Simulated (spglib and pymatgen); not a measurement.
This cell was written in a non-standard basis with a shifted origin.

```
HfZrMo4
1.0
   -4.55672     2.48747     5.52021
    3.49575     3.90130     1.12764
   -2.47181     3.22461    -3.49343
Hf Mo Zr
2 8 2
Direct
  0.74165   0.95541   0.37264
  0.24165   0.45541   0.87264
  0.61664   0.45541   0.62262
  0.61664   0.45541   0.12266
  0.11664   0.95541   0.62266
  0.86666   0.70543   0.87264
  0.86666   0.20539   0.87264
  0.36666   0.70539   0.37264
  0.36666   0.20543   0.37264
  0.11664   0.95541   0.12262
  0.49165   0.95541   0.87264
  0.99165   0.45541   0.37264
```

**Question.** Reduce this cell to its standard setting and name the space group.

**Answer.** Cubic, point group -43m, Pearson symbol cF24; the primitive cell holds 6 atoms. Sites, in one of the equivalent choices of origin:

Space group F-43m (No. 216); a = 7.5779 Å, b = 7.5779 Å, c = 7.5779 Å, α = 90.00°, β = 90.00°, γ = 90.00°

```json
[
 {"atom": "Zr", "site": "4a", "symmetry": "-43m", "x": "0.0000", "y": "0.0000", "z": "0.0000"},
 {"atom": "Hf", "site": "4d", "symmetry": "-43m", "x": "0.7500", "y": "0.7500", "z": "0.7500"},
 {"atom": "Mo", "site": "16e", "symmetry": ".3m", "x": "0.3750", "y": "0.3750", "z": "0.3750"}
]
```

Coordinates from mp-1224193 of the Materials Project (computed, not measured). (spglib and pymatgen; tolerance 0.01 Å.)
